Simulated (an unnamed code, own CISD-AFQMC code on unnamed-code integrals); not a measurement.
HClSi, SMILES `[SiH]Cl` (lower singlet) (charge 0, multiplicity 1). This singlet lies 1.47 eV below the relaxed triplet at the level composite: frozen-core CCSD(T) with HF/cc-pV5Z and the correlation energy extrapolated as X^-3 from cc-pVQZ and cc-pV5Z, plus phaseless AFQMC minus CCSD(T) in cc-pVTZ // PBE0-D3(BJ)/def2-TZVP (unnamed code).

Z-matrix (Å, degrees):
```
Si
H 1 1.5291
Cl 1 2.0772 2 94.69
```
Charge 0, multiplicity 1.

Frozen-core correlation energies in cc-pVDZ at a geometry from PBE0-D3(BJ)/def2-TZVP, on an HF energy of -749.01094 Ha (<S^2> = 0.00, restricted and unstable towards unrestricted orbitals). Wave-function levels are from the unnamed code, the walk from an own CISD-AFQMC code on the unnamed code integrals (time step 0.005/Ha, trial state from CCSD amplitudes, largest double 0.09).

```csv
level,correlation energy (mHa)
MP2,-215.0
CCSD,-246.5
CCSD(T),-252.5
CCSDTQ,-253.8
```

What correlation energy does phaseless AFQMC give, and where does it lie among these levels?

-253.6 ± 0.2 mHa (one standard error). AFQMC minus each level: MP2 -38.6 mHa, CCSD -7.1 mHa, CCSD(T) -1.1 mHa, CCSDTQ +0.2 mHa.
